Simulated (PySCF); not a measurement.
C₉H₁₄O₂, SMILES C=C(C(=O)OC(C=C)(C)C)C. Geometry optimised at PBE0-D3(BJ)/def2-SVP. Other conformers were not sampled.

Q: Give the equilibrium geometry at PBE0-D3(BJ)/def2-SVP (PySCF confirms it by a frequency run) as Cartesian coordinates in Å. (The exact figures need the calculation; the answer reports its results.)

A: This is not unique; one that fits is 
```xyz
25

C      2.8733     1.0162     0.9823
C      1.9374     0.8302     0.0549
C      1.3280    -0.4879    -0.3553
C      1.5059    -1.6045     0.6623
C      1.8977    -0.8930    -1.7114
O     -0.0804    -0.2910    -0.6402
C     -0.9072     0.1532     0.3116
O     -0.5746     0.3957     1.4457
C     -2.3123     0.3246    -0.1699
C     -2.6454     0.0566    -1.4389
C     -3.2709     0.8091     0.8706
H      3.2937     2.0082     1.1632
H      3.2481     0.1997     1.6048
H      1.5878     1.6814    -0.5421
H      2.5695    -1.8668     0.7535
H      1.1231    -1.3044     1.6453
H      0.9655    -2.4996     0.3214
H      1.7381    -0.0948    -2.4507
H      2.9767    -1.0808    -1.6258
H      1.3999    -1.8052    -2.0726
H     -1.8986    -0.2947    -2.1526
H     -3.6737     0.1835    -1.7884
H     -3.3049     0.1124     1.7224
H     -2.9420     1.7759     1.2816
H     -4.2825     0.9199     0.4581
```
Charge 0, spin multiplicity 1.
